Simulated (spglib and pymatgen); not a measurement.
Space group Pm-3m (No. 221); a = b = c = 5.1577 Å, α = β = γ = 90.00°

```json
[
 {"atom": "Pm", "site": "3c", "symmetry": "4/mm.m", "x": "0.0000", "y": "0.5000", "z": "0.5000"},
 {"atom": "Sm", "site": "1a", "symmetry": "m-3m", "x": "0.0000", "y": "0.0000", "z": "0.0000"}
]
```

### Question
Decompose the zone-centre vibrations into irreducible representations and say which are IR or Raman active.

### Answer
Point group m-3m, 4 atoms in the primitive cell, 12 modes. Γ = 3T1u + T2u. Acoustic: T1u. IR active: 2T1u. Raman active: none. Silent: T2u. (Labels as in phonopy's character tables, standard setting.)

### Question
State what symmetry allows for the dielectric, piezoelectric and elastic tensors.

### Answer
| Property | Value |
|---|---|
| Point group | m-3m |
| Centre of inversion | yes |
| Chiral (Sohncke) group | no |
| Spontaneous polarisation | forbidden |
| Dielectric tensor | 1 independent; non-zero ε11, ε22, ε33 |
| Piezoelectric tensor | all zero |
| Elastic tensor | 3 independent; non-zero C11, C12, C13, C22, C23, C33, C44, C55, C66 |

(Cartesian frame: a along x, b in the xy plane; Voigt indices.)

Structure: Materials Project mp-1186530, relaxed with DFT. Worked out with spglib and pymatgen to 0.01 Å.
